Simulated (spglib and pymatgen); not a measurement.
Space group P6/mmm (No. 191); a = b = 5.693 Å, c = 9.171 Å, α = β = 90.00°, γ = 120.00°

```json
[
 {"atom": "Tb", "site": "1a", "symmetry": "6/mmm", "x": "0.0000", "y": "0.0000", "z": "0.0000"},
 {"atom": "Mn", "site": "6i", "symmetry": "2mm", "x": "0.5000", "y": "0.5000", "z": "0.2468"},
 {"atom": "Sn", "site": "2c", "symmetry": "-6m2", "x": "0.3333", "y": "0.6667", "z": "0.0000"},
 {"atom": "Sn", "site": "2d", "symmetry": "-6m2", "x": "0.3333", "y": "0.6667", "z": "0.5000"},
 {"atom": "Sn", "site": "2e", "symmetry": "6mm", "x": "0.0000", "y": "0.0000", "z": "0.3360"}
]
```

Task: Generate every atomic position in the conventional cell.

Result: 13 atoms, in fractional coordinates:

| atom | x | y | z |
|---|---|---|---|
| Tb | 0.0000 | 0.0000 | 0.0000 |
| Mn | 0.0000 | 0.5000 | 0.2468 |
| Mn | 0.0000 | 0.5000 | 0.7532 |
| Mn | 0.5000 | 0.0000 | 0.2468 |
| Mn | 0.5000 | 0.0000 | 0.7532 |
| Mn | 0.5000 | 0.5000 | 0.2468 |
| Mn | 0.5000 | 0.5000 | 0.7532 |
| Sn | 0.3333 | 0.6667 | 0.0000 |
| Sn | 0.6667 | 0.3333 | 0.0000 |
| Sn | 0.3333 | 0.6667 | 0.5000 |
| Sn | 0.6667 | 0.3333 | 0.5000 |
| Sn | 0.0000 | 0.0000 | 0.3360 |
| Sn | 0.0000 | 0.0000 | 0.6640 |

Structure: Materials Project mp-20780, relaxed with DFT. By spglib and pymatgen, symprec 0.01 Å.
